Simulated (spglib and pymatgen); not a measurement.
## AgAu$_{3}$ in I4/mmm

Space group I4/mmm (No. 139); a = 4.105 Å, b = 4.105 Å, c = 8.309 Å, α = 90.00°, β = 90.00°, γ = 90.00°

```csv
atom,site,symmetry,x,y,z
Ag,2a,4/mmm,0.0000,0.0000,0.0000
Au,4d,-4m2,0.0000,0.5000,0.2500
Au,2b,4/mmm,0.0000,0.0000,0.5000
```

Question: Do the factor-group analysis of the Γ-point phonons.

Answer: Point group 4/mmm, 4 atoms in the primitive cell, 12 modes. Γ = B1g + Eg + 3A2u + 3Eu. Acoustic: A2u + Eu. IR active: 2A2u + 2Eu. Raman active: B1g + Eg. Silent: none. (Labels as in phonopy's character tables, standard setting.)

Coordinates from mp-1183224 of the Materials Project (computed, not measured). Worked out with spglib and pymatgen to 0.01 Å.
